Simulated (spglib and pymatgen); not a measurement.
```cif
data_H2As6Sr10
_chemical_formula_sum 'Sr10 H2 As6'
_space_group_name_H-M_alt 'P63/mcm'
_space_group_IT_number 193
_space_group_name_Hall '-P 6c 2'
_cell_length_a 8.96991
_cell_length_b 8.96991
_cell_length_c 7.12433
_cell_angle_alpha 90.000
_cell_angle_beta 90.000
_cell_angle_gamma 120.000
loop_
_atom_site_label
_atom_site_type_symbol
_atom_site_symmetry_multiplicity
_atom_site_Wyckoff_symbol
_atom_site_fract_x
_atom_site_fract_y
_atom_site_fract_z
_atom_site_occupancy
Sr1 Sr 6 g 0.24906 0.24906 0.75000 1
Sr2 Sr 4 d 0.33333 0.66667 0.00000 1
H1 H 2 b 0.00000 0.00000 0.00000 1
As1 As 6 g 0.39144 0.39144 0.25000 1
```

Problem. Do the factor-group analysis of the Γ-point phonons.

Solution. Point group 6/mmm, 18 atoms in the primitive cell, 54 modes. Γ = 2A1g + 3A2g + B1g + 2B2g + 3E1g + 5E2g + 4A2u + 4B1u + 2B2u + 6E1u + 4E2u. Acoustic: A2u + E1u. IR active: 3A2u + 5E1u. Raman active: 2A1g + 3E1g + 5E2g. Silent: 3A2g + B1g + 2B2g + 4B1u + 2B2u + 4E2u. (Labels as in phonopy's character tables, standard setting.)

Structure: Materials Project mp-24338, relaxed with DFT. (spglib and pymatgen; tolerance 0.01 Å.)
